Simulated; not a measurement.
**Habitual settings against a tight run: Al₂O₃ (P1, 10 atoms in the cell)**

Self-consistent single point.

```
Al2O3
1.0
    4.83556    -2.75217     0.00000
    4.83556     2.75217     0.00000
    0.00000     0.00000     4.92453
Al O
4 6
Direct
  0.00993   0.64526   0.92033
  0.98932   0.34258   0.41399
  0.33221   0.02743   0.95199
  0.66197   0.99069   0.42674
  0.79613   0.18609   0.47762
  0.21325   0.78726   0.99892
  0.91085   0.67934   0.59227
  0.10883   0.33881   0.10233
  0.31020   0.11081   0.57227
  0.66732   0.89172   0.09899
```

Method of the run: LDA (PW92), PAW files made with PBE (plane waves).

Base settings: basis.ecutwfc = 420 eV; kpoints.mp_grid.grid = 5 5 5; hamiltonian.xc = lda; hamiltonian.pseudopotentials = {kind: paw} (the program's default PAW files); scf.occupations.method = fixed.

Tight run (finer mesh or higher cutoff; not a proven limit): basis.ecutwfc: 420 eV → 590 eV; kpoints.mp_grid.grid: 5 5 5 → 7 7 7; scf.convergence.dr2_threshold: default (1e-07 eV) → 1e-09 eV. It gave top of the valence band (on the code's own zero) 2.86 eV; gap on the k-point mesh 3.41 eV; pressure -0.06 GPa; largest force (vector length) 4.535 eV/Å.

Quick runs, as changes from the base:
- A: the base itself
- B: basis.ecutwfc: 420 eV → 210 eV; kpoints.mp_grid.grid: 5 5 5 → 2 2 2; kpoints.mp_grid.shift: default → 0.5 0.5 0.5
- C: basis.ecutwfc: 420 eV → 335 eV; kpoints.mp_grid.grid: 5 5 5 → 6 6 6; hamiltonian.xc: lda → pbesol; kpoints.mp_grid.shift: default → 0.5 0.5 0.5 [PBEsol]
- D: kpoints.mp_grid.grid: 5 5 5 → 4 4 4; scf.occupations.method: fixed → cold; scf.occupations.width: default → 0.2 eV; scf.convergence.dr2_threshold: default (1e-07 eV) → 0.001 eV
- E: basis.ecutwfc: 420 eV → 335 eV; kpoints.mp_grid.grid: 5 5 5 → 2 2 2; scf.convergence.dr2_threshold: default (1e-07 eV) → 0.001 eV

Dashes: energy of C, another energy zero.

Gaps are read on each run's own mesh, which may miss the band edges.

† marks runs with another functional, U, potentials or spin treatment: their distance from the tight run is not a convergence error alone.

The count of work is k-points × plane waves × bands × iterations; it is no time. 

Pressures in the table are the program's without its Pulay estimate, at a fixed set of plane waves; the tight run's value above holds the estimate.

The starting cell comes from a database of computed structures (which also holds hypothetical and non-ambient phases and stackings), without a prior relaxation at this level. Its atoms were displaced at random from the sites of space group no. 36. In the base run, forces exceed 1 eV/Å.

```csv
run,energy less tight (meV/atom),pressure less tight (GPa),largest miss in a force vector (eV/Å),gap on the mesh less tight (eV),count of work / tight
A,3.0,-0.46,0.001,0.016,0.19
B,2858.2,-119.28,0.619,1.089,0.0039
C†,–,-1.95,0.197,0.235,0.22
D,3.0,-0.46,0.003,0.020,0.068
E,78.3,-6.94,0.023,-0.003,0.011
```

Among the runs at the tight run's level, the energy misses run from 3.0 to 2858.2 meV/atom.

Left out of this page: 1 run of the series outside the window shown, repeating another row's setting, or not comparable.

Keys are those of the program.
